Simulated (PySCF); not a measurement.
Gas-phase reaction: 2 (CH3)2Si + C4H8 (isobutene) + CHF2 ⇌ 2 (CH3)3SiF + 3 CH

Computed with PySCF and rigid-rotor harmonic-oscillator thermochemistry at 1 bar. † marks an energy on the PBE0/def2-TZVP geometry and frequencies; other levels use their own. Open shells (unrestricted): CHF2 (multiplicity 2), CH (multiplicity 2); the rest are closed-shell singlets. Spin-orbit splitting is ignored; it lowers the true energy and changes the entropy of CH. (CH3)2Si, CHF2: computed as isolated molecules; such fragments, hydroxides, amides, oligomers or adducts are transient or little studied in the gas. Warning, spin contamination: CH (PBE0/def2-SVP†, PBE0/def2-TZVP, r2SCAN/def2-TZVP†, ωB97M-V/def2-TZVP†).

r2SCAN/def2-TZVP† gives ΔH°(298 K) = 653 kJ.

Problem. What do PBE0/def2-SVP†, ωB97M-V/def2-TZVP†, PBE0/def2-TZVP give?

Solution. PBE0/def2-SVP†: 783 kJ; ωB97M-V/def2-TZVP†: 643 kJ; PBE0/def2-TZVP: 703 kJ. For scale, ΔH°(298 K) is 653 kJ at this level, 643 kJ at ωB97M-V/def2-TZVP†, and runs from 629 to 1122 kJ over the 13 levels computed.
